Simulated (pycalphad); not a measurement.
Phase fractions of Mg-11.69Al-8.931Cu (wt.%)

Computed with pycalphad from the COST 507 light-alloy database (1999), at 1 atm. The data set is of 1999 and partly superseded. Amounts are mole fractions of atoms. Diffusion is slow at the low end, where real alloys seldom reach equilibrium.

```csv
T (°C),LIQUID,HCP_A3,LAVES_C36,QPHASE,TAU
577,1.000,-,-,-,-
537,0.722,0.278,-,-,-
497,0.485,0.507,0.007,-,-
457,0.021,0.858,0.121,-,-
417,-,0.835,0.051,0.114,-
377,-,0.810,0.008,0.182,-
337,-,0.805,-,0.195,-
297,-,0.805,-,0.195,-
257,-,0.805,-,0.195,-
217,-,0.790,-,0.171,0.039
177,-,0.777,-,0.145,0.077
137,-,0.768,-,0.120,0.111
77,-,0.760,-,0.081,0.159
```

Database names, with the compositions (at.%) that they take in these runs: LAVES_C36: Al 35-37 Mg 33 Cu 30-32; QPHASE: Al 44 Mg 38 Cu 19; TAU: Al 47 Mg 40 Cu 11-13. HCP_A3 is hcp.
